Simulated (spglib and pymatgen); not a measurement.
This cell was written in a non-standard basis with a shifted origin.

```xyz
10
Lattice="3.7325 3.7325 -5.4896 7.4650 0.0000 0.0000 7.4650 -7.4650 0.0000" Properties=species:S:1:pos:R:3 pbc="T T T"
Au     7.9245    -3.3220    -1.6045
Au     4.1920     0.4105    -1.6045
Cl    10.0040    -1.2425    -1.6045
Cl    13.3101    -5.4014    -1.6045
Cl    15.3895    -3.3220    -3.9093
Cl    10.0040    -5.4014    -1.6045
Cl     5.8451    -1.2425    -1.6045
Cl    11.6570     0.4105    -4.7893
Cs     7.9245     0.4105    -4.3493
Cs    11.6570    -3.3220    -4.3493
```

Problem. Determine the space group and list the independent atoms.

Solution. Tetragonal, point group 4/mmm, Pearson symbol tI20; the primitive cell holds 10 atoms. Sites, in one of the equivalent choices of origin:

Space group I4/mmm (No. 139); a = b = 7.465 Å, c = 10.979 Å, α = β = γ = 90.00°

```
atom  site  symmetry       x       y       z
----  ----  --------  ------  ------  ------
Cs      4d      -4m2  0.0000  0.5000  0.2500
Au      2b     4/mmm  0.0000  0.0000  0.5000
Au      2a     4/mmm  0.0000  0.0000  0.0000
Cl      4e       4mm  0.0000  0.0000  0.2901
Cl      8h      m.2m  0.2214  0.2214  0.0000
```

Coordinates from mp-23484 of the Materials Project (computed, not measured). By spglib and pymatgen, symprec 0.01 Å.
